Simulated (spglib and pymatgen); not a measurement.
Sr4LiCu(CO5)2: tetragonal, a = 5.5774 Å, b = 5.5774 Å, c = 14.8309 Å, α = 90.00°, β = 90.00°, γ = 90.00°.

Question: Give the spacings of the planes (121) and (2 -1 -1) and the angle between them.

Answer: d(121) = 2.460 Å, d(2 -1 -1) = 2.460 Å, angle between normals 91.6°; both lie in the zone [-1 3 -5].

Question: Give the spacings of the planes (112) and (011) and the angle between them.

Answer: d(112) = 3.482 Å, d(011) = 5.220 Å, angle between normals 41.4°; both lie in the zone [-1 -1 1].

Question: Give the spacings of the planes (311) and (133) and the angle between them.

Answer: d(311) = 1.751 Å, d(133) = 1.661 Å, angle between normals 53.1°; both lie in the zone [0 -1 1].

Coordinates from mp-753353 of the Materials Project (computed, not measured). By spglib and pymatgen, symprec 0.01 Å.
